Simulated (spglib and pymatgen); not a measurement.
Rb₃ErF₆: one structure

The cell below is in an arbitrary setting: basis, origin, orientation and order of atoms are not standard.

```
Rb3ErF6
1.0
   15.60547     1.87271    -4.77934
    4.37446    -1.08862    -4.96578
    0.47654     5.55232     3.73157
Er F Rb
1 6 3
Direct
  0.11293   0.40235   0.81213
  0.88844   0.85133   0.81213
  0.88844   0.85133   0.26111
  0.88844   0.30031   0.26111
  0.33742   0.95337   0.81213
  0.33742   0.95337   0.36315
  0.33742   0.50439   0.36315
  0.86293   0.40235   0.81213
  0.36293   0.40235   0.81213
  0.61293   0.40235   0.81213
```

### Question
Determine the space group and list the independent atoms.

### Answer
Cubic, point group m-3m, Pearson symbol cF40; the primitive cell holds 10 atoms. Sites, in one of the equivalent choices of origin:

Space group Fm-3m (No. 225); a = b = c = 9.485 Å, α = β = γ = 90.00°

| atom | site | symmetry | x | y | z |
|---|---|---|---|---|---|
| Rb | 8c | -43m | 0.2500 | 0.2500 | 0.2500 |
| Rb | 4b | m-3m | 0.5000 | 0.5000 | 0.5000 |
| Er | 4a | m-3m | 0.0000 | 0.0000 | 0.0000 |
| F | 24e | 4m.m | 0.0000 | 0.0000 | 0.2245 |

The structure is the DFT-relaxed one (GGA, GGA+U or r2SCAN) of Materials Project entry mp-1206448. Worked out with spglib and pymatgen to 0.01 Å.
